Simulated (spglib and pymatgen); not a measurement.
```
HoZnSn2
1.0
    4.36191     0.00000     0.00000
    0.00000     4.36191     0.00000
    0.00000     0.00000     9.84242
Ho Zn Sn
2 2 4
Direct
  0.00000   0.50000   0.74990
  0.50000   0.00000   0.25010
  0.00000   0.00000   0.50000
  0.50000   0.50000   0.50000
  0.00000   0.00000   0.00000
  0.50000   0.50000   0.00000
  0.00000   0.50000   0.31135
  0.50000   0.00000   0.68865
```

Q: Give the reciprocal lattice vectors (with 2π) and the volume of the Brillouin zone.

A: rows in 1/Å:
```
1.4405  0.0000  0.0000
0.0000  1.4405  0.0000
0.0000  0.0000  0.6384
```

Zone volume 1.325 Å⁻³.

Q: How many irreducible k-points remain of a Γ-centred 8×8×4 mesh, with time reversal?

A: 45 of 256.

The structure is the DFT-relaxed one (GGA, GGA+U or r2SCAN) of Materials Project entry mp-1079397. (spglib and pymatgen; tolerance 0.01 Å.)
